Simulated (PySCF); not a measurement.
Gas-phase reaction: 2 AlH(CH3)2 = Al2H6 + 4 H + 4 CH

Energies from PySCF, thermal terms from the rigid-rotor harmonic-oscillator model, ideal gas at 1 bar. † marks an energy on the PBE0/def2-TZVP geometry and frequencies; other levels use their own. Open shells (unrestricted): H (multiplicity 2), CH (multiplicity 2); the rest are closed-shell singlets. Spin-orbit splitting is ignored; it lowers the true energy and changes the entropy of CH. AlH(CH3)2, Al2H6: computed as isolated molecules; such fragments, hydroxides, amides, oligomers or adducts are transient or little studied in the gas. Warning, spin contamination: CH (BLYP/def2-TZVP†, M06-2X/def2-TZVP†, PBE/def2-SVP, PBE0/def2-QZVP†, r2SCAN/def2-TZVP†, ωB97M-V/def2-TZVP†, ωB97X-V/def2-TZVP†).

| level | ΔH°(298 K), kJ |
|---|---|
| BLYP/def2-TZVP† | 3280 |
| M06-2X/def2-TZVP† | 3389 |
| PBE/def2-SVP | [?] |
| PBE0/def2-QZVP† | [?] |
| r2SCAN/def2-TZVP† | 3386 |
| ωB97M-V/def2-TZVP† | [?] |
| ωB97X-V/def2-TZVP† | 3359 |

Task: Fill in the missing entries.

Result: 
- PBE/def2-SVP, ΔH°(298 K), kJ: 3461
- PBE0/def2-QZVP†, ΔH°(298 K), kJ: 3403
- ωB97M-V/def2-TZVP†, ΔH°(298 K), kJ: 3370
